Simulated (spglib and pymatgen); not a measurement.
## SmCrO3 in Pnma

Space group Pnma (No. 62); a = 5.547 Å, b = 7.654 Å, c = 5.352 Å, α = β = γ = 90.00°

```json
[
 {"atom": "Sm", "site": "4c", "symmetry": ".m.", "x": "0.0580", "y": "0.2500", "z": "0.9856"},
 {"atom": "Cr", "site": "4b", "symmetry": "-1", "x": "0.0000", "y": "0.0000", "z": "0.5000"},
 {"atom": "O", "site": "4c", "symmetry": ".m.", "x": "0.4741", "y": "0.2500", "z": "0.0927"},
 {"atom": "O", "site": "8d", "symmetry": "1", "x": "0.2038", "y": "0.5486", "z": "0.2014"}
]
```

The cell is strained by +3 % along [110]; perpendicular directions and fractional coordinates are kept.

**Question.** Which space group has the crystal after this change?

**Answer.** Monoclinic, point group 2/m (order 4, from 8), Pearson symbol mP20. Sites in one of the equivalent settings:

Space group P2₁/c (No. 14); a = 7.8057 Å, b = 5.3521 Å, c = 5.6051 Å, α = γ = 90.00°, β = 91.61°

| atom | site | symmetry | x | y | z |
|---|---|---|---|---|---|
| Sm | 4e | 1 | 0.2500 | 0.4856 | 0.4420 |
| Cr | 2c | -1 | 0.0000 | 0.0000 | 0.5000 |
| Cr | 2d | -1 | 0.5000 | 0.0000 | 0.5000 |
| O | 4e | 1 | 0.2500 | 0.5927 | 0.0259 |
| O | 4e | 1 | 0.0486 | 0.2014 | 0.2038 |
| O | 4e | 1 | 0.4514 | 0.2014 | 0.2038 |

Coordinates from mp-1105788 of the Materials Project (computed, not measured). By spglib and pymatgen, symprec 0.01 Å.
